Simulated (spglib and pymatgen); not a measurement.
Space group Pm-3m (No. 221); a = 4.427 Å, b = 4.427 Å, c = 4.427 Å, α = 90.00°, β = 90.00°, γ = 90.00°

| atom | site | symmetry | x | y | z |
|---|---|---|---|---|---|
| Li | 1a | m-3m | 0.0000 | 0.0000 | 0.0000 |
| Hg | 3c | 4/mm.m | 0.0000 | 0.5000 | 0.5000 |

How many optical modes are there at Γ, of which symmetry, and which show in IR and Raman spectra?

Point group m-3m, 4 atoms in the primitive cell, 12 modes. Γ = 3T1u + T2u. Acoustic: T1u. IR active: 2T1u. Raman active: none. Silent: T2u. (Labels as in phonopy's character tables, standard setting.)

Structure: Materials Project mp-976599, relaxed with DFT. (spglib and pymatgen; tolerance 0.01 Å.)
